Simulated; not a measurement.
This concerns the reaction energy. Reaction: MnO (R-3m) + H2S (gas) → MnS (distorted rock salt) + H2O (gas). A negative value means that the right-hand side lies lower.

MnS (distorted rock salt, R-3m), 4 atoms in the cell; spin state with PBE: moments up on 1 and down on 1 atoms, net moment 0.0 μB a cell, k-point mesh 10×10×10 on the run's own vectors.
```yaml
crystal:
  lattice:
    - [-1.82043, 3.15308, 0.00000]
    - [-3.64086, 0.00000, 0.00000]
    - [-1.82043, 1.05103, 5.88506]
  atoms:
    - { symbol: Mn, position: [0.00000, 0.00000, 0.00000] }
    - { symbol: Mn, position: [0.50000, 0.50000, 0.50000] }
    - { symbol: S, position: [0.75000, 0.75000, 0.75000] }
    - { symbol: S, position: [0.25000, 0.25000, 0.25000] }
```
Directions of the spins with PBE, in the order of the atoms (0 for none): + - 0 0.

MnO (R-3m), 4 atoms in the cell; spin state with PBE: moments up on 1 and down on 1 atoms, net moment 0.0 μB a cell, k-point mesh 12×12×12 on the run's own vectors.
```
CELL_PARAMETERS angstrom
     -1.59136     2.75631     0.00000
     -3.18271     0.00000     0.00000
     -1.59136     0.91877     4.96263
ATOMIC_POSITIONS crystal
  Mn 0.00000 0.00000 0.00000
  Mn 0.50000 0.50000 0.50000
  O  0.75000 0.75000 0.75000
  O  0.25000 0.25000 0.25000
```
Directions of the spins with PBE, in the order of the atoms (0 for none): + - 0 0.

An isolated H2O molecule (singlet) in a box of 11 × 13 × 13 Å.

An isolated H2S molecule (singlet) in a box of 11 × 13 × 13 Å.

All numbers come from an electronic-structure code, plane waves with PAW, the program's default PAW set, cutoff 420 eV, 500 eV for r2SCAN. The structures are at rest with PBE; other levels are single points on them. HSE06 runs on coarser k-point meshes, mended by the PBE difference between the two meshes. Neutral cells; Fermi-Dirac smearing of at most 0.05 eV in the solids, energies taken to zero width. The lattices are those relaxed with PBE, so at other levels the solids can be strained, which adds to the spread. A dispersion term (D3(BJ), or D4 for r2SCAN) was computed beside these levels and is taken off wherever the name lacks it. The PAW files were made for PBE and serve at the other functionals too. Space groups of crystals are read within 0.01 Å. No zero-point or thermal terms. No Hubbard U is applied. No search over spin orders was made beyond those shown.

Task: Give the value at the level HSE06.

Result: -0.75 eV, for MnO (R-3m) + H2S (gas) → MnS (distorted rock salt) + H2O (gas).

Task: How does the value move with the functional?

Result: 
```
Functional  value (eV)  less HSE06
----------  ----------  ----------
r2SCAN           -0.62        0.13
```

The levels shown span 0.13 eV, from HSE06 (-0.75) to r2SCAN (-0.62).
